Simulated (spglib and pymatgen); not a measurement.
An unreduced description of a crystal follows.

```cif
data_AlSi2Tm2
_chemical_formula_sum 'Al1 Si2 Tm2'
_space_group_name_H-M_alt 'P 1'
_space_group_IT_number 1
_cell_length_a 9.45243
_cell_length_b 4.04388
_cell_length_c 5.49580
_cell_angle_alpha 68.413
_cell_angle_beta 56.963
_cell_angle_gamma 115.329
loop_
_space_group_symop_operation_xyz
  'x, y, z'
loop_
_atom_site_label
_atom_site_type_symbol
_atom_site_fract_x
_atom_site_fract_y
_atom_site_fract_z
_atom_site_occupancy
Al1 Al 0.22323 0.77556 0.17972 1
Si1 Si 0.93384 0.69678 0.75850 1
Si2 Si 0.51262 0.85434 0.60094 1
Tm1 Tm 0.51274 0.56507 0.17972 1
Tm2 Tm 0.93372 0.98605 0.17972 1
```

**Question.** Determine the space group and list the independent atoms.

**Answer.** Orthorhombic, point group mmm, Pearson symbol oI10; the primitive cell holds 5 atoms. Sites, in one of the equivalent choices of origin:

Space group Immm (No. 71); a = 4.0439 Å, b = 5.6095 Å, c = 8.5437 Å, α = β = γ = 90.00°

```json
[
 {"atom": "Tm", "site": "4j", "symmetry": "mm2", "x": "0.0000", "y": "0.5000", "z": "0.2105"},
 {"atom": "Al", "site": "2a", "symmetry": "mmm", "x": "0.0000", "y": "0.0000", "z": "0.0000"},
 {"atom": "Si", "site": "4h", "symmetry": "m2m", "x": "0.0000", "y": "0.2106", "z": "0.5000"}
]
```

Coordinates from mp-10530 of the Materials Project (computed, not measured). Analysis: spglib and pymatgen, 0.01 Å.
